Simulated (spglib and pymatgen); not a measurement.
**ZnF2: a form to analyse**

The cell below is in an arbitrary setting: basis, origin, orientation and order of atoms are not standard.

```
ZnF2
1.0
    5.85830    -4.05976    -1.76259
   -5.16625    -0.54576     2.23721
   -7.80921     3.28280    -2.93205
F Zn
8 4
Direct
  0.88642   0.28036   0.86564
  0.42346   0.04034   0.36564
  0.38642   0.50330   0.36564
  0.92346   0.81740   0.86564
  0.26228   0.04034   0.70446
  0.76228   0.81740   0.20446
  0.22524   0.50330   0.70446
  0.72524   0.28036   0.20446
  0.32435   0.32298   0.03505
  0.82435   0.32298   0.03505
  0.82435   0.99772   0.53505
  0.32435   0.99772   0.53505
```

Q: What is the symmetry of this crystal? Give space group, standard cell and sites.

A: Orthorhombic, point group mmm, Pearson symbol oP12; the primitive cell holds 12 atoms. Sites, in one of the equivalent choices of origin:

Space group Pbcn (No. 60); a = 4.6814 Å, b = 5.6562 Å, c = 5.1429 Å, α = 90.00°, β = 90.00°, γ = 90.00°

```
atom  site  symmetry       x       y       z
----  ----  --------  ------  ------  ------
Zn      4c       .2.  0.0000  0.1626  0.7500
F       8d         1  0.2315  0.1115  0.4194
```

The structure is the DFT-relaxed one (GGA, GGA+U or r2SCAN) of Materials Project entry mp-7709. By spglib and pymatgen, symprec 0.01 Å.
